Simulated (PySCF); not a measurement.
Gas-phase reaction: 3 (CH3)3SiH ⇌ 3 ethylsilane + C3H6 (propylene)

Energies from PySCF, thermal terms from the rigid-rotor harmonic-oscillator model, ideal gas at 1 bar. † marks an energy on the PBE0/def2-TZVP geometry and frequencies; other levels use their own. MP2 freezes the core. All species are closed-shell singlets. B3LYP is the form with VWN-RPA correlation. MP2 isn't extrapolated to the basis-set limit; its ΔH°(298 K) is 314.0 kJ in def2-SVP and 376.8 kJ in def2-TZVPP. The harmonic model lacks anharmonicity and excited electronic states, which grow with temperature; levels with a mode under 35 cm⁻¹ are left out. Internal rotation in (CH3)3SiH, ethylsilane, C3H6 (propylene) is treated as a harmonic vibration of one conformer, which makes the entropy rough.

| level | ΔE electronic, kJ | ΔH°(298 K), kJ | ΔS°(298 K), J/K | ΔG°(1800 K), kJ |
|---|---|---|---|---|
| B3LYP/def2-TZVP† | 350 | 328 | 165 | 75 |
| MP2/def2-TZVPP† | 398 | 377 | 165 | 123 |
| PBE/def2-SVP | 339 | 317 | 162 | 68 |
| PBE0/def2-SVP† | 357 | 336 | 165 | 82 |
| ωB97X-V/def2-TZVP† | 382 | 361 | 165 | 108 |
ΔH° is lowest at PBE/def2-SVP and highest at MP2/def2-TZVPP†. No reference value is set beside these.
